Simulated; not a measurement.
Cell A: MgO (rock salt, Fm-3m), 64 atoms in the cell, the relaxed perfect crystal repeated, atoms not moved again, k-point mesh 3×3×3 on the run's own vectors.

Cell B: a supercell of 64 sites of MgO (rock salt, Fm-3m) with one empty O site amid 6 Mg; spin state with PBE: run without spin, k-point mesh 3×3×3.
```yaml
crystal:
  lattice:
    - [8.50715, 0.00000, 0.00000]
    - [0.00000, 8.50715, 0.00000]
    - [0.00000, 0.00000, 8.50715]
  atoms:
    - { symbol: Mg, position: [0.99997, 0.00000, 0.00000] }
    - { symbol: O, position: [0.25000, 0.00000, 0.00000] }
    - { symbol: Mg, position: [0.00007, 0.25007, 0.25007] }
    - { symbol: O, position: [0.25000, 0.24938, 0.24938] }
    - { symbol: Mg, position: [0.25000, 0.00000, 0.24959] }
    - { symbol: O, position: [0.00004, 0.00000, 0.25004] }
    - { symbol: Mg, position: [0.25000, 0.24959, 0.00000] }
    - { symbol: O, position: [0.00004, 0.25004, 0.00000] }
    - { symbol: Mg, position: [0.99959, 0.00000, 0.50000] }
    - { symbol: O, position: [0.25000, 0.00000, 0.50000] }
    - { symbol: Mg, position: [0.00007, 0.25007, 0.74993] }
    - { symbol: O, position: [0.25000, 0.24938, 0.75062] }
    - { symbol: Mg, position: [0.25000, 0.00000, 0.75041] }
    - { symbol: O, position: [0.00004, 0.00000, 0.74996] }
    - { symbol: Mg, position: [0.25000, 0.24832, 0.50000] }
    - { symbol: O, position: [0.99938, 0.24938, 0.50000] }
    - { symbol: Mg, position: [0.99959, 0.50000, 0.00000] }
    - { symbol: O, position: [0.25000, 0.50000, 0.00000] }
    - { symbol: Mg, position: [0.00007, 0.74993, 0.25007] }
    - { symbol: O, position: [0.25000, 0.75062, 0.24938] }
    - { symbol: Mg, position: [0.25000, 0.50000, 0.24832] }
    - { symbol: O, position: [0.99938, 0.50000, 0.24938] }
    - { symbol: Mg, position: [0.25000, 0.75041, 0.00000] }
    - { symbol: O, position: [0.00004, 0.74996, 0.00000] }
    - { symbol: Mg, position: [0.99832, 0.50000, 0.50000] }
    - { symbol: Mg, position: [0.00007, 0.74993, 0.74993] }
    - { symbol: O, position: [0.25000, 0.75062, 0.75062] }
    - { symbol: Mg, position: [0.25000, 0.50000, 0.75168] }
    - { symbol: O, position: [0.99938, 0.50000, 0.75062] }
    - { symbol: Mg, position: [0.25000, 0.75168, 0.50000] }
    - { symbol: O, position: [0.99938, 0.75062, 0.50000] }
    - { symbol: Mg, position: [0.50003, 0.00000, 0.00000] }
    - { symbol: O, position: [0.75000, 0.00000, 0.00000] }
    - { symbol: Mg, position: [0.49993, 0.25007, 0.25007] }
    - { symbol: O, position: [0.75000, 0.25004, 0.25004] }
    - { symbol: Mg, position: [0.75000, 0.00000, 0.24997] }
    - { symbol: O, position: [0.49996, 0.00000, 0.25004] }
    - { symbol: Mg, position: [0.75000, 0.24997, 0.00000] }
    - { symbol: O, position: [0.49996, 0.25004, 0.00000] }
    - { symbol: Mg, position: [0.50041, 0.00000, 0.50000] }
    - { symbol: O, position: [0.75000, 0.00000, 0.50000] }
    - { symbol: Mg, position: [0.49993, 0.25007, 0.74993] }
    - { symbol: O, position: [0.75000, 0.25004, 0.74996] }
    - { symbol: Mg, position: [0.75000, 0.00000, 0.75003] }
    - { symbol: O, position: [0.49996, 0.00000, 0.74996] }
    - { symbol: Mg, position: [0.75000, 0.24959, 0.50000] }
    - { symbol: O, position: [0.50062, 0.24938, 0.50000] }
    - { symbol: Mg, position: [0.50041, 0.50000, 0.00000] }
    - { symbol: O, position: [0.75000, 0.50000, 0.00000] }
    - { symbol: Mg, position: [0.49993, 0.74993, 0.25007] }
    - { symbol: O, position: [0.75000, 0.74996, 0.25004] }
    - { symbol: Mg, position: [0.75000, 0.50000, 0.24959] }
    - { symbol: O, position: [0.50062, 0.50000, 0.24938] }
    - { symbol: Mg, position: [0.75000, 0.75003, 0.00000] }
    - { symbol: O, position: [0.49996, 0.74996, 0.00000] }
    - { symbol: Mg, position: [0.50168, 0.50000, 0.50000] }
    - { symbol: O, position: [0.75000, 0.50000, 0.50000] }
    - { symbol: Mg, position: [0.49993, 0.74993, 0.74993] }
    - { symbol: O, position: [0.75000, 0.74996, 0.74996] }
    - { symbol: Mg, position: [0.75000, 0.50000, 0.75041] }
    - { symbol: O, position: [0.50062, 0.50000, 0.75062] }
    - { symbol: Mg, position: [0.75000, 0.75041, 0.50000] }
    - { symbol: O, position: [0.50062, 0.75062, 0.50000] }
```

Cell C: a supercell of 64 sites of MgO (rock salt, Fm-3m) with one empty O site amid 6 Mg; one empty Mg site amid 6 O; the closest two of these centres are 2.1 Å apart; spin state with PBE: run without spin, k-point mesh 3×3×3.
```xyz
62
Lattice="8.5071 0.0000 0.0000 0.0000 8.5071 0.0000 0.0000 0.0000 8.5071" Properties=species:S:1:pos:R:3 pbc="T T T"
Mg     0.0067     0.0133     0.0000
O      2.1268    -0.0344     0.0000
Mg     0.0575     2.1295     2.1843
O      2.1268     2.1689     2.0095
Mg     2.1268     0.1021     2.1884
O      0.0120    -0.0086     2.1388
Mg     2.1268     2.0887     0.0000
O     -0.0162     2.1364     0.0000
Mg     0.0616     0.1021     4.2536
O      2.1268    -0.0475     4.2536
Mg     0.0575     2.1295     6.3229
O      2.1268     2.1689     6.4976
Mg     2.1268     0.1021     6.3188
O      0.0120    -0.0086     6.3684
O     -0.1172     2.1689     4.2536
Mg    -0.0152     4.2344     0.0000
O      2.1268     4.2925     0.0000
Mg     0.0157     6.3794     2.1425
O      2.1268     6.2935     2.1813
Mg     2.1268     4.1998     1.9639
O      0.0448     4.2510     2.1716
Mg     2.1268     6.4059     0.0000
O      0.0063     6.3624     0.0000
Mg    -0.1628     4.1998     4.2536
Mg     0.0157     6.3794     6.3647
O      2.1268     6.2935     6.3258
Mg     2.1268     4.1998     6.5432
O      0.0448     4.2510     6.3356
Mg     2.1268     6.5380     4.2536
O      0.0545     6.2935     4.2536
Mg     4.2469     0.0133     0.0000
O      6.3804    -0.0179     0.0000
Mg     4.1961     2.1295     2.1843
O      6.3804     2.1364     2.1106
Mg     6.3804     0.0133     2.1334
O      4.2416    -0.0086     2.1388
Mg     6.3804     2.1094     0.0000
O      4.2698     2.1364     0.0000
Mg     4.1920     0.1021     4.2536
O      6.3804    -0.0344     4.2536
Mg     4.1961     2.1295     6.3229
O      6.3804     2.1364     6.3966
Mg     6.3804     0.0133     6.3737
O      4.2416    -0.0086     6.3684
Mg     6.3804     2.0887     4.2536
O      4.3708     2.1689     4.2536
Mg     4.2688     4.2344     0.0000
O      6.3804     4.2654     0.0000
Mg     4.2379     6.3794     2.1425
O      6.3804     6.3624     2.1330
Mg     6.3804     4.2344     2.1115
O      4.2088     4.2510     2.1716
Mg     6.3804     6.3896     0.0000
O      4.2473     6.3624     0.0000
Mg     4.4164     4.1998     4.2536
O      6.3804     4.2925     4.2536
Mg     4.2379     6.3794     6.3647
O      6.3804     6.3624     6.3741
Mg     6.3804     4.2344     6.3956
O      4.2088     4.2510     6.3356
Mg     6.3804     6.4059     4.2536
O      4.1990     6.2935     4.2536
```

Computed with an electronic-structure code (plane waves, PAW), the program's default PAW set, cutoff 500 eV. The structures are at rest with PBE, within the held lattices; other levels are single points on them. Neutral cells; Fermi-Dirac smearing of at most 0.05 eV in the solids, energies taken to zero width. The lattices are those relaxed with PBE, so at other levels the solids can be strained. Larger cells are relaxed from a start prepared with the learned potential CHGNet, on a coarser mesh till forces fall under 0.03 eV/Å, which some starts already meet. No structure search was made; lower ones may exist. No correction for cell size. A dispersion term ran beside these levels; it doesn't touch the electrons. Gaps are highest filled to lowest empty Kohn-Sham level on the run's k-point mesh, states of defects and surfaces included; edges off the mesh make the true gap smaller, and under 0.08 eV counts as none; a gap is called direct where the least direct separation is within 0.02 eV of it.

Question: Rank these by band gap (eV) (highest first), as r2SCAN gives it.

Answer: A (5.34), C (3.17), B (3.04)

The program is a quantum-chemistry and plane-wave code.
